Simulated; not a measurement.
# How the functionals differ on the work function: wires of fcc metals

All 13 finished cases, of Ag, Al, Au, Ca, Cu, Pb (left out: values under 0.05, cells that rebonded or whose moments differ widely between levels, the narrowest ribbons and wires), the program with plane waves and PAW, every level on the PBE geometry (references too). r2SCAN serves as the yardstick, not as the exact value; r2SCAN runs at 500 eV, the others at 420 eV; costs are rough medians of ratios of single points within a case (PBE is given PBEsol's). Scalar-relativistic, no spin-orbit coupling.

```tsv
level	cases	mean signed difference (eV)	mean absolute difference (eV)	median relative difference (%)	share of cases below the yardstick (%)	cost against r2SCAN
LDA	13	0.17	0.17	3	0	0.5
PBEsol	13	(withheld)	(withheld)	(withheld)	(withheld)	0.5
PBE	13	-0.03	0.05	-1	77	0.5
```

Problem. Complete the blanks.

Solution. 
- PBEsol, mean signed difference (eV): 0.01
- PBEsol, mean absolute difference (eV): 0.05
- PBEsol, median relative difference (%): 0
- PBEsol, share of cases below the yardstick (%): 54

PBE's extremes by relative difference: Ca (fcc), cut as [110] wire, bare, 7 atoms a period, 0.98 nm across (PBE 2.68, r2SCAN 2.75 eV; -2 %); Ag (fcc), cut as [110] wire, bare, 7 atoms a period, 0.74 nm across (PBE 4.32, r2SCAN 4.25 eV; 2 %). Its closest case: Au (fcc), cut as [110] wire, bare, 7 atoms a period, 0.74 nm across (PBE 5.20, r2SCAN 5.21 eV; 0 %).
